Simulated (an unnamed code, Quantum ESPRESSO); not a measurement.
# Band offsets of the AlAs/ZnSe(110) superlattice, 5 + 5 layers, a = 5.62 Å, part 5 of 7

Wanted: the band alignment of the AlAs/ZnSe(110) superlattice, 5 + 5 layers, a = 5.62 Å.

Quantum ESPRESSO 7.5; plane-wave DFT, LDA, GBRV ultrasoft pseudopotentials; cross-check by the unnamed code with PAW datasets.

So far. Step 3 (Self-consistent run of bulk AlAs): The run needed 7 iterations to bring the estimated error under 1e-07 Ry.

## 11. Self-consistent run of the superlattice

The superlattice gives the step of the mean potential between the two crystals; (110) layers are neutral, so no field builds up.

System of this step: AlAs/ZnSe(110) superlattice, 5 + 5 layers, a = 5.62 Å. The cell holds 20 atoms: 5 Al, 5 As, 5 Zn and 5 Se. Cell: a = 5.620 Å, b = 3.974 Å, c = 19.870 Å, α = 90.0°, β = 90.0°, γ = 90.0°. Regions: AlAs, 10 atoms (5 Al and 5 As); ZnSe, 10 atoms (5 Zn and 5 Se). The structure's axis is c.

Contents of ab.in:

```
&control
  prefix = 'ab'
  outdir = './out'
  pseudo_dir = './pseudo'
  calculation = 'scf'
  tprnfor = .true.
/
&system
  ibrav = 0
  nat = 20
  ntyp = 4
  ecutwfc = 40
  ecutrho = 200
  occupations = 'smearing'
  smearing = 'fd'
  degauss = 0.002
/
&electrons
  conv_thr = 1e-07
  mixing_beta = 0.5
  electron_maxstep = 120
/
ATOMIC_SPECIES
  Al  26.9815  al_lda_v1.uspp.F.UPF
  As  74.9216  as_lda_v1.uspp.F.UPF
  Zn  65.3800  zn_lda_v1.uspp.F.UPF
  Se  78.9710  se_lda_v1.uspp.F.UPF
CELL_PARAMETERS angstrom
  5.62000000000000 0.00000000000000 0.00000000000000
  0.00000000000000 3.97394011030000 0.00000000000000
  0.00000000000000 0.00000000000000 19.86970055130000
ATOMIC_POSITIONS crystal
  Al  0.000000000000 0.000000000000 0.000000000000
  As  0.250000000000 0.500000000000 0.000000000000
  Al  0.500000000000 0.500000000000 0.100000000000
  As  0.750000000000 0.000000000000 0.100000000000
  Al  0.000000000000 0.000000000000 0.200000000000
  As  0.250000000000 0.500000000000 0.200000000000
  Al  0.500000000000 0.500000000000 0.300000000000
  As  0.750000000000 0.000000000000 0.300000000000
  Al  0.000000000000 0.000000000000 0.400000000000
  As  0.250000000000 0.500000000000 0.400000000000
  Zn  0.500000000000 0.500000000000 0.500000000000
  Se  0.750000000000 0.000000000000 0.500000000000
  Zn  0.000000000000 0.000000000000 0.600000000000
  Se  0.250000000000 0.500000000000 0.600000000000
  Zn  0.500000000000 0.500000000000 0.700000000000
  Se  0.750000000000 0.000000000000 0.700000000000
  Zn  0.000000000000 0.000000000000 0.800000000000
  Se  0.250000000000 0.500000000000 0.800000000000
  Zn  0.500000000000 0.500000000000 0.900000000000
  Se  0.750000000000 0.000000000000 0.900000000000
K_POINTS automatic
  6 8 1 0 0 0
```

The run is started by

```sh
$ OMP_NUM_THREADS=1 mpirun -n 4 pw.x -nk 2 -in ab.in > ab.out
```

Output:

```text
[banner, memory and clock lines left out]
Program PWSCF v.7.5 starts

          URL

     Message from routine setup:
     using ibrav=0 with symmetry is DISCOURAGED, use correct ibrav instead

     bravais-lattice index     =            0
     lattice parameter (alat)  =      10.6203  a.u.
     unit-cell volume          =    2994.6464 (a.u.)^3
     number of atoms/cell      =           20
     number of atomic types    =            4
     number of electrons       =       170.00
     number of Kohn-Sham states=          102
     kinetic-energy cutoff     =      40.0000  Ry
     charge density cutoff     =     200.0000  Ry
     scf convergence threshold =      1.0E-07
     mixing beta               =       0.5000
     number of iterations used =            8  plain     mixing
     Exchange-correlation= SLA  PZ   NOGX NOGC
                           (   1   1   0   0   0   0   0)

     celldm(1)=  10.620261  celldm(2)=   0.000000  celldm(3)=   0.000000
     celldm(4)=   0.000000  celldm(5)=   0.000000  celldm(6)=   0.000000

     crystal axes: (cart. coord. in units of alat)
               a(1) = (   1.000000   0.000000   0.000000 )
               a(2) = (   0.000000   0.707107   0.000000 )
               a(3) = (   0.000000   0.000000   3.535534 )

     reciprocal axes: (cart. coord. in units 2 pi/alat)
               b(1) = (  1.000000  0.000000  0.000000 )
               b(2) = (  0.000000  1.414214  0.000000 )
               b(3) = (  0.000000  0.000000  0.282843 )

     PseudoPot. # 1 for Al read from file:
     ./pseudo/al_lda_v1.uspp.F.UPF
     Pseudo is Ultrasoft + core correction, Zval =  3.0
     Generated by new atomic code, or converted to UPF format
     Using radial grid of  893 points,  3 beta functions with:
                l(1) =   0
                l(2) =   1
                l(3) =   2
     Q(r) pseudized with  8 coefficients,  rinner =    0.900   0.900   0.900
                                                       0.900   0.900

     PseudoPot. # 2 for As read from file:
     ./pseudo/as_lda_v1.uspp.F.UPF
     Pseudo is Ultrasoft + core correction, Zval =  5.0
     Generated by new atomic code, or converted to UPF format
     Using radial grid of  875 points,  6 beta functions with:
                l(1) =   0
                l(2) =   0
                l(3) =   1
                l(4) =   1
                l(5) =   2
                l(6) =   2
     Q(r) pseudized with  8 coefficients,  rinner =    1.300   1.300   1.300
                                                       1.300   1.300

     PseudoPot. # 3 for Zn read from file:
     ./pseudo/zn_lda_v1.uspp.F.UPF
     Pseudo is Ultrasoft, Zval = 20.0
     Generated by new atomic code, or converted to UPF format
     Using radial grid of  943 points,  6 beta functions with:
                l(1) =   0
                l(2) =   0
                l(3) =   1
                l(4) =   1
                l(5) =   2
                l(6) =   2
     Q(r) pseudized with  8 coefficients,  rinner =    1.100   1.100   1.100
                                                       1.100   1.100

     PseudoPot. # 4 for Se read from file:
     ./pseudo/se_lda_v1.uspp.F.UPF
     Pseudo is Ultrasoft + core correction, Zval =  6.0
     Generated by new atomic code, or converted to UPF format
     Using radial grid of  877 points,  6 beta functions with:
                l(1) =   0
                l(2) =   0
                l(3) =   1
                l(4) =   1
                l(5) =   2
                l(6) =   2
     Q(r) pseudized with  8 coefficients,  rinner =    1.300   1.300   1.300
                                                       1.300   1.300

     atomic species   valence    mass     pseudopotential
     Al                3.00    26.98150     Al( 1.00)
     As                5.00    74.92160     As( 1.00)
     Zn               20.00    65.38000     Zn( 1.00)
     Se                6.00    78.97100     Se( 1.00)

      2 Sym. Ops. (no inversion) found

   Cartesian axes

     site n.     atom                  positions (alat units)
         1        Al     tau(   1) = (   0.0000000   0.0000000   0.0000000  )
         2        As     tau(   2) = (   0.2500000   0.3535534   0.0000000  )
         3        Al     tau(   3) = (   0.5000000   0.3535534   0.3535534  )
         4        As     tau(   4) = (   0.7500000   0.0000000   0.3535534  )
         5        Al     tau(   5) = (   0.0000000   0.0000000   0.7071068  )
         6        As     tau(   6) = (   0.2500000   0.3535534   0.7071068  )
         7        Al     tau(   7) = (   0.5000000   0.3535534   1.0606602  )
         8        As     tau(   8) = (   0.7500000   0.0000000   1.0606602  )
         9        Al     tau(   9) = (   0.0000000   0.0000000   1.4142136  )
        10        As     tau(  10) = (   0.2500000   0.3535534   1.4142136  )
        11        Zn     tau(  11) = (   0.5000000   0.3535534   1.7677670  )
        12        Se     tau(  12) = (   0.7500000   0.0000000   1.7677670  )
        13        Zn     tau(  13) = (   0.0000000   0.0000000   2.1213203  )
        14        Se     tau(  14) = (   0.2500000   0.3535534   2.1213203  )
        15        Zn     tau(  15) = (   0.5000000   0.3535534   2.4748737  )
        16        Se     tau(  16) = (   0.7500000   0.0000000   2.4748737  )
        17        Zn     tau(  17) = (   0.0000000   0.0000000   2.8284271  )
        18        Se     tau(  18) = (   0.2500000   0.3535534   2.8284271  )
        19        Zn     tau(  19) = (   0.5000000   0.3535534   3.1819805  )
        20        Se     tau(  20) = (   0.7500000   0.0000000   3.1819805  )

     number of k points=    20  Fermi-Dirac smearing, width (Ry)=  0.0020
                       cart. coord. in units 2pi/alat
        k(    1) = (   0.0000000   0.0000000   0.0000000), wk =   0.0416667
        k(    2) = (   0.0000000   0.1767767   0.0000000), wk =   0.0833333
        k(    3) = (   0.0000000   0.3535534   0.0000000), wk =   0.0833333
        k(    4) = (   0.0000000   0.5303301   0.0000000), wk =   0.0833333
        k(    5) = (   0.0000000  -0.7071068   0.0000000), wk =   0.0416667
        k(    6) = (   0.1666667   0.0000000   0.0000000), wk =   0.0833333
        k(    7) = (   0.1666667   0.1767767   0.0000000), wk =   0.1666667
        k(    8) = (   0.1666667   0.3535534   0.0000000), wk =   0.1666667
        k(    9) = (   0.1666667   0.5303301   0.0000000), wk =   0.1666667
        k(   10) = (   0.1666667  -0.7071068   0.0000000), wk =   0.0833333
        k(   11) = (   0.3333333   0.0000000   0.0000000), wk =   0.0833333
[...]
-1.0708  -1.0541  -1.0179  -1.0025  -0.9923  -0.9790  -0.9717  -0.9716
    -0.9077  -0.9066  -0.8967  -0.8565  -0.8499  -0.7905  -0.7563   0.1638
     0.1931   0.3558   0.3717   0.4266   0.4549   0.4572   0.5367   0.5619
     0.6564   2.2713   2.3458   2.4833   2.6177   2.8087   3.0497   3.2210
     3.2246   3.2857   3.3549   3.3879   3.5751   3.9045   4.0264   4.1849
     4.3778   4.3847   4.5333   4.5727   5.1142   8.1374   8.4172   8.6665
     8.7383   8.7569   8.7711   9.0281   9.1017   9.2127   9.2823  10.2754
    10.4021  10.4194  10.5233  10.6312  10.7183  10.8646

          k =-0.5000 0.0000 0.0000 ( 12854 PWs)   bands (ev):

  -119.1949-119.1945-119.1381-119.0744-119.0738 -73.8295 -73.8291 -73.8253
   -73.8249 -73.8247 -73.8243 -73.7719 -73.7689 -73.7684 -73.7128 -73.7122
   -73.7075 -73.7069 -73.6904 -73.6898  -7.7071  -7.6517  -7.5196  -7.4288
    -7.3572  -5.2789  -5.2494  -4.9673  -4.9447  -4.7609  -1.3813  -1.3522
    -1.3222  -1.3156  -1.3072  -1.2962  -1.2776  -1.2759  -1.2137  -1.2118
    -1.2084  -1.1973  -1.1123  -1.0414  -1.0286  -1.0061  -1.0040  -1.0025
    -0.9929  -0.9658  -0.9542  -0.9257  -0.9040  -0.9028  -0.8986   0.0112
     0.2150   0.2833   0.4491   1.4207   1.5447   1.6170   1.7060   2.4008
     2.5207   3.7874   3.8904   3.9580   3.9983   4.0312   4.1305   4.2049
     4.2094   4.2880   4.3266   4.5309   4.6022   4.6187   4.6666   4.6708
     4.8644   4.8961   4.9322   4.9852   5.0299   7.9559   7.9800   8.0439
     8.1422   8.4739   8.6624   8.9060   8.9695   9.0153   9.0607   9.3932
     9.5929  10.1511  10.3676  10.4196  10.5195  10.6801

          k =-0.5000 0.1768 0.0000 ( 12828 PWs)   bands (ev):

  -119.1949-119.1945-119.1381-119.0744-119.0738 -73.8295 -73.8291 -73.8253
   -73.8249 -73.8247 -73.8243 -73.7719 -73.7689 -73.7684 -73.7128 -73.7122
   -73.7075 -73.7069 -73.6904 -73.6898  -7.6638  -7.6096  -7.4759  -7.3879
    -7.3157  -5.1998  -5.1690  -4.8888  -4.8688  -4.6848  -1.3555  -1.3253
    -1.3136  -1.3048  -1.2996  -1.2891  -1.2770  -1.2600  -1.2229  -1.2044
    -1.1901  -1.1794  -1.1045  -1.0480  -1.0318  -1.0240  -0.9982  -0.9917
    -0.9818  -0.9628  -0.9487  -0.9230  -0.9166  -0.9032  -0.8783   0.0989
     0.2921   0.3666   0.5287   1.4067   1.4994   1.5826   1.6354   2.0625
     2.1366   3.3009   3.3048   3.5018   3.5668   3.6055   3.7575   3.8884
     3.9650   4.0683   4.0917   4.2042   4.3471   4.3740   4.5031   4.6191
     4.7662   4.9018   4.9796   5.0548   5.0723   8.4941   8.5420   8.6722
     8.7414   8.7947   9.0494   9.4573   9.4827   9.5163   9.5963   9.8968
     9.9149  10.1345  10.3639  10.4548  10.4759  10.5633

          k =-0.5000 0.3536 0.0000 ( 12828 PWs)   bands (ev):

  -119.1949-119.1945-119.1381-119.0744-119.0738 -73.8295 -73.8291 -73.8253
   -73.8249 -73.8247 -73.8243 -73.7719 -73.7689 -73.7684 -73.7129 -73.7123
   -73.7075 -73.7069 -73.6904 -73.6898  -7.5550  -7.5038  -7.3660  -7.2855
    -7.2116  -4.9902  -4.9555  -4.6811  -4.6683  -4.4844  -1.3133  -1.3057
    -1.2898  -1.2860  -1.2689  -1.2602  -1.2523  -1.2266  -1.1990  -1.1692
    -1.1476  -1.1111  -1.0790  -1.0543  -1.0384  -1.0114  -1.0058  -0.9848
    -0.9747  -0.9377  -0.9318  -0.9286  -0.9277  -0.8739  -0.8426   0.3045
     0.4693   0.5622   0.7051   1.1012   1.1482   1.1615   1.2330   1.2787
     1.3273   2.6131   2.7283   2.7479   2.7983   2.9209   2.9222   3.1002
     3.2012   3.9135   4.0158   4.1255   4.1338   4.2024   4.2482   4.4972
     4.7256   4.7451   4.8585   5.0288   5.0763   8.5845   8.8523   9.1353
     9.1647   9.3170   9.3466   9.3672   9.4545   9.5221   9.5818  10.4305
    10.5322  10.5404  10.5668  10.9536  10.9722  10.9858

          k =-0.5000 0.5303 0.0000 ( 12742 PWs)   bands (ev):

  -119.1949-119.1945-119.1381-119.0744-119.0738 -73.8295 -73.8291 -73.8253
   -73.8249 -73.8248 -73.8244 -73.7720 -73.7689 -73.7684 -73.7129 -73.7123
   -73.7075 -73.7069 -73.6904 -73.6898  -7.4394  -7.3916  -7.2492  -7.1771
    -7.1015  -4.7450  -4.7048  -4.4404  -4.4344  -4.2526  -1.3072  -1.2950
    -1.2736  -1.2675  -1.2565  -1.2471  -1.2406  -1.2075  -1.0836  -1.0737
    -1.0619  -1.0580  -1.0261  -1.0242  -1.0196  -1.0162  -0.9818  -0.9559
    -0.9497  -0.9334  -0.9269  -0.8870  -0.8843  -0.8115  -0.7775   0.3235
     0.3644   0.4144   0.5156   0.5257   0.5741   0.5830   0.6550   0.6705
     0.7949   2.1541   2.1777   2.3768   2.3783   2.7597   3.0203   3.1683
     3.3005   3.4181   3.4890   3.6097   3.7616   4.2760   4.3030   4.3314
     4.4567   4.7345   4.7925   4.8563   5.0793   8.0250   8.2528   9.0306
     9.0650   9.1551   9.1809   9.6352   9.6556   9.8977   9.9185  10.5757
    10.5923  10.6798  10.7270  10.8244  10.8697  11.0785

          k =-0.5000-0.7071 0.0000 ( 12688 PWs)   bands (ev):

  -119.1949-119.1945-119.1381-119.0744-119.0738 -73.8295 -73.8291 -73.8253
   -73.8249 -73.8248 -73.8244 -73.7720 -73.7689 -73.7684 -73.7129 -73.7123
   -73.7075 -73.7069 -73.6904 -73.6898  -7.3893  -7.3431  -7.1986  -7.1302
    -7.0540  -4.6288  -4.5857  -4.3295  -4.3220  -4.1442  -1.3089  -1.2875
    -1.2720  -1.2666  -1.2488  -1.2460  -1.2342  -1.1944  -1.0796  -1.0407
    -1.0372  -1.0340  -1.0185  -1.0030  -0.9982  -0.9872  -0.9684  -0.9653
    -0.9062  -0.9054  -0.8317  -0.8173  -0.7969  -0.7602  -0.7154  -0.0655
    -0.0374   0.1935   0.2135   0.2807   0.2958   0.4346   0.5444   0.5623
     0.6832   2.1353   2.2619   2.3514   2.5270   2.7713   3.0646   3.1284
     3.1356   3.2290   3.3255   3.3978   3.7906   4.1127   4.1264   4.1768
     4.4866   4.5161   4.7905   4.9744   5.1200   7.6957   7.9276   9.0368
     9.0949   9.1879   9.2723   9.9558   9.9966  10.0744  10.1716  10.1770
    10.3683  10.4614  10.4929  10.7206  10.7498  10.9898

     the Fermi energy is     6.4337 ev

!    total energy              =   -2755.20816845 Ry
     estimated scf accuracy    <       0.00000008 Ry
     smearing contrib. (-TS)   =      -0.00000000 Ry
     internal energy E=F+TS    =   -2755.20816845 Ry

     The total energy is F=E-TS. E is the sum of the following terms:
     one-electron contribution =   -4410.45893989 Ry
     hartree contribution      =    2251.47557778 Ry
     xc contribution           =    -531.33661116 Ry
     ewald contribution        =     -64.88819519 Ry

     convergence has been achieved in  11 iterations

     Forces acting on atoms (cartesian axes, Ry/au):

     atom    1 type  1   force =     0.01021025    0.00000000    0.00716515
     atom    2 type  2   force =    -0.00039284    0.00000000   -0.01515665
     atom    3 type  1   force =    -0.00512575    0.00000000   -0.00014005
     atom    4 type  2   force =    -0.00418313    0.00000000   -0.00413214
     atom    5 type  1   force =     0.00445997    0.00000000   -0.00004101
     atom    6 type  2   force =     0.00053388    0.00000000   -0.00003130
     atom    7 type  1   force =    -0.00512864    0.00000000    0.00006058
     atom    8 type  2   force =    -0.00418289    0.00000000    0.00406566
     atom    9 type  1   force =     0.01020687    0.00000000   -0.00723737
     atom   10 type  2   force =    -0.00039317    0.00000000    0.01508508
     atom   11 type  3   force =    -0.01358220    0.00000000   -0.01218416
     atom   12 type  4   force =     0.00486460    0.00000000    0.00894663
     atom   13 type  3   force =     0.00417837    0.00000000    0.00132909
     atom   14 type  4   force =     0.00322572    0.00000000    0.00382558
     atom   15 type  3   force =    -0.00334107    0.00000000    0.00018240
     atom   16 type  4   force =     0.00003014    0.00000000   -0.00003009
     atom   17 type  3   force =     0.00413525    0.00000000   -0.00105467
     atom   18 type  4   force =     0.00322668    0.00000000   -0.00388406
     atom   19 type  3   force =    -0.01360808    0.00000000    0.01223352
     atom   20 type  4   force =     0.00486603    0.00000000   -0.00900217

     Total force =     0.043434     Total SCF correction =     0.000942

     XML data file, charge density, pseudopotentials, collected wavefunctions

```

This step gave:

```
free energy  : -37486.5168 eV
Fermi energy : 6.434 eV
```

The run needed 11 iterations to bring the estimated error under 1e-07 Ry; the largest force on any atom, held or free, is 0.47 eV/Å.

## 12. Electrostatic potential of the superlattice

Contents of ab.pot.in:

```
&inputpp
  prefix = 'ab'
  outdir = './out'
  filplot = 'ab.pot.dat'
  plot_num = 11
/
```

The run is started by

```sh
$ OMP_NUM_THREADS=1 mpirun -n 4 pp.x -in ab.pot.in > ab.pot.out
```

Output:

```text
[banner, memory and clock lines left out]
Program POST-PROC v.7.5 starts

          URL

     ./out/ab.save/

     IMPORTANT: XC functional enforced from input :
     Exchange-correlation= PZ
                           (   1   1   0   0   0   0   0)
     Any further DFT definition will be discarded
     Please, verify this is what you really want

     Calling punch_plot, plot_num =  11
     Writing data to file  ab.pot.dat
     Message from routine chdens:
     namelist plot not found or invalid, exiting
```

Electrostatic potential energy in the ca plane at fractional y = 0.000, with atoms of Al and As and Se and Zn within 0.2 Å of it. With pseudopotentials it is smooth inside the atoms' cores, unlike the true potential.

Ten even steps from '0' (-65 eV) to '9' (25 eV), each cell a mean:
```
02566666641035666666410256666764112566667641
45666666654456666666644566434666445665346654
66668997666666589976666665100366666651003666
77769999677776699986777764000167777640002677
77768996677777589976777775100367777751003677
77766666777777666667777776534677777765346777
77777667777777776677777777766777777777667777
77777777777777777777777777777777777777777777
77777777777777777777777777777777777777777777
77777777777777777777777777777777777777777777
77777777777777777777777777777777777777777777
67777777776677777777766777777777777777777777
56677777765566777777655667777776556777777765
23577777652235777776522367777765223677777642
02567777630025677776300256777763112577777631
```
Columns run along c (16.0 Å, from fractional 0.00 to 0.81 of the cell; values clipped at the 3rd and 97th percentile), rows up along a (5.6 Å). Atoms in or near the plane, at fractional coordinates: Al at (0.00, 0.00), As at (0.10, 0.75), Al at (0.20, 0.00), As at (0.30, 0.75), Al at (0.40, 0.00), Se at (0.50, 0.75), Zn at (0.60, 0.00), Se at (0.70, 0.75), Zn at (0.80, 0.00).

## 13. Macroscopic average of the superlattice

Contents of ab.avg.in:

```
1
ab.pot.dat
1.0
200
3
7.5096584441
```

The run is started by

```sh
$ OMP_NUM_THREADS=1 average.x < ab.avg.in > ab.avg.out
```

Output:

```text
[banner, memory and clock lines left out]
Program AVERAGE v.7.5 starts

          URL

     Reading header from file  ab.pot.dat
     Reading data from file  ab.pot.dat
     Output written to file avg.dat

[...]
```

Numbers from this step:

* average.x's running mean in the AlAs layers, on the run's own zero: 8.884 eV
* slope of the running mean in the AlAs layers: 7.39e-4 eV/Å
* mean potential by an exact Fourier window in the AlAs layers, on the run's own zero: 8.884 eV
* average.x's running mean in the ZnSe layers, on the run's own zero: 1.832 eV
* slope of the running mean in the ZnSe layers: -7.77e-4 eV/Å
* mean potential by an exact Fourier window in the ZnSe layers, on the run's own zero: 1.832 eV

Electrostatic potential energy of an electron; zero at the Fermi level; window 3.9739 Å. Potential energy, running mean against z:

```tsv
z (Å)	potential energy, running mean (eV)
0	0.693
1	2.48
2	2.46
3	2.45
4	2.45
5	2.45
6	2.46
7	2.48
8	0.445
9	-1.07
10	-3.16
11	-4.63
12	-4.61
13	-4.60
14	-4.59
15	-4.60
16	-4.61
17	-4.64
18	-2.30
19	-1.09
```

[end of part 5 of 7]

[Logs are printed without paths, hosts, clocks, repeated set-up lines and the standing remarks that a program may print on its own settings, such as how far it seeks lower states.]

[Hosts, paths, dates, database ids (printed as entryN), source tags and the programs' standing remarks are cut or masked in the printed files.]

[Maps of the electrostatic potential energy from the unnamed code leave out the sawtooth potential of an applied field or a dipole correction, so their vacuum need not be flat; planar profiles and work functions include it.]
